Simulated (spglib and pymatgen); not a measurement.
Nb3Cl8 in P-3m1

Space group P-3m1 (No. 164); a = 6.801 Å, b = 6.801 Å, c = 12.768 Å, α = 90.00°, β = 90.00°, γ = 120.00°

```json
[
 {"atom": "Nb", "site": "6i", "symmetry": ".m.", "x": "0.5289", "y": "0.0578", "z": "0.2458"},
 {"atom": "Cl", "site": "2d", "symmetry": "3m.", "x": "0.6667", "y": "0.3333", "z": "0.1008"},
 {"atom": "Cl", "site": "2d", "symmetry": "3m.", "x": "0.3333", "y": "0.6667", "z": "0.3515"},
 {"atom": "Cl", "site": "6i", "symmetry": ".m.", "x": "0.1650", "y": "0.3301", "z": "0.1397"},
 {"atom": "Cl", "site": "6i", "symmetry": ".m.", "x": "0.3369", "y": "0.1685", "z": "0.3752"}
]
```

Problem. How many optical modes are there at Γ, of which symmetry, and which show in IR and Raman spectra?

Solution. Point group -3m, 22 atoms in the primitive cell, 66 modes. Γ = 8A1g + 3A2g + 11Eg + 3A1u + 8A2u + 11Eu. Acoustic: A2u + Eu. IR active: 7A2u + 10Eu. Raman active: 8A1g + 11Eg. Silent: 3A2g + 3A1u. (Labels as in phonopy's character tables, standard setting.)

Problem. Can this crystal be polar, piezoelectric or chiral, and how many independent tensor components has it?

Solution. 
```
Property                                                                                               Value
------------------------  ----------------------------------------------------------------------------------
Point group                                                                                              -3m
Centre of inversion                                                                                      yes
Chiral (Sohncke) group                                                                                    no
Spontaneous polarisation                                                                           forbidden
Dielectric tensor                                                      2 independent; non-zero ε11, ε22, ε33
Piezoelectric tensor                                                                                all zero
Elastic tensor            6 independent; non-zero C11, C12, C13, C14, C22, C23, C24, C33, C44, C55, C56, C66
```

(Cartesian frame: a along x, b in the xy plane; Voigt indices.)

The structure is the DFT-relaxed one (GGA, GGA+U or r2SCAN) of Materials Project entry mp-29950. (spglib and pymatgen; tolerance 0.01 Å.)
